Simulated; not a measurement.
Habitual settings against a tight run: SrCu₂Ge₂ (P1, 5 atoms in the cell)

Self-consistent single point.

```
CELL_PARAMETERS angstrom
     -2.12126     2.12126     5.11668
      2.12126    -2.12126     5.11668
      2.12126     2.12126    -5.11668
ATOMIC_POSITIONS crystal
  Sr 0.00736 0.00098 0.00756
  Cu 0.24041 0.75301 0.49468
  Cu 0.74757 0.24797 0.49354
  Ge 0.62826 0.63027 0.00383
  Ge 0.37640 0.36778 0.00038
```

Computed with LDA (PW92), PAW files made with PBE (plane waves).

Base settings: basis.ecutwfc = 420 eV; kpoints.mp_grid.grid = 6 6 7; hamiltonian.xc = lda; hamiltonian.pseudopotentials = {kind: paw} (the program's default PAW files); scf.occupations.method = cold; scf.occupations.width = 0.1 eV.

Tight run (finer mesh or higher cutoff; not a proven limit): basis.ecutwfc: 420 eV → 590 eV; kpoints.mp_grid.grid: 6 6 7 → 9 9 10; scf.convergence.dr2_threshold: default (1e-07 eV) → 1e-09 eV. It gave Fermi level (on the code's own zero) 11.33 eV; pressure -4.80 GPa; largest force (vector length) 0.241 eV/Å.

Quick runs, as changes from the base:
- A: the base itself
- B: basis.ecutwfc: 420 eV → 335 eV; kpoints.mp_grid.grid: 6 6 7 → 2 2 2
- C: basis.ecutwfc: 420 eV → 210 eV; kpoints.mp_grid.grid: 6 6 7 → 4 4 4
- D: basis.ecutwfc: 420 eV → 250 eV; kpoints.mp_grid.grid: 6 6 7 → 6 6 6; scf.occupations.method: cold → fermi_dirac; scf.occupations.width: 0.1 eV → 0.5 eV; kpoints.mp_grid.shift: default → 0.5 0.5 0.5
- E: basis.ecutwfc: 420 eV → 295 eV; kpoints.mp_grid.grid: 6 6 7 → 8 8 8; scf.convergence.dr2_threshold: default (1e-07 eV) → 0.0001 eV
- F: basis.ecutwfc: 420 eV → 250 eV; kpoints.mp_grid.grid: 6 6 7 → 3 3 3; hamiltonian.xc: lda → pbesol [PBEsol]

Energies are extrapolated to zero smearing width, which holds to low order in the width alone.

Dashes: time of B, C, D, F, under 30 s; energy of F, another energy zero.

† marks runs with another functional, U, potentials or spin treatment: their distance from the tight run is not a convergence error alone.

The count of work is k-points × plane waves × bands × iterations; it is no time. Core times come from one kind of shared machine and are given to one figure; runs under 30 s give none.

Pressures in the table are the program's without its Pulay estimate, at a fixed set of plane waves; the tight run's value above holds the estimate.

The starting cell comes from a database of computed structures (which also holds hypothetical and non-ambient phases and stackings), without a prior relaxation at this level. Its atoms were displaced at random from the sites of space group no. 139. Spin polarisation is off. In the base run, with a pressure of about -5 GPa the cell is away from its equilibrium volume at this level.

| run | energy less tight (meV/atom) | pressure less tight (GPa) | largest miss in a force vector (eV/Å) | count of work / tight | core time / tight (rough) |
|---|---|---|---|---|---|
| A | 3.4 | -0.04 | 0.027 | 0.16 | 0.2 |
| B | 210.2 | -2.02 | 0.901 | 0.0071 | – |
| C | 3755.8 | -168.55 | 0.293 | 0.013 | – |
| D | 801.0 | -44.97 | 0.043 | 0.060 | – |
| E | 117.8 | -8.79 | 0.037 | 0.13 | 0.2 |
| F† | – | -43.46 | 0.105 | 0.0075 | – |

Among the runs at the tight run's level, the energy misses run from 3.4 to 3755.8 meV/atom.

Keys are those of the program.
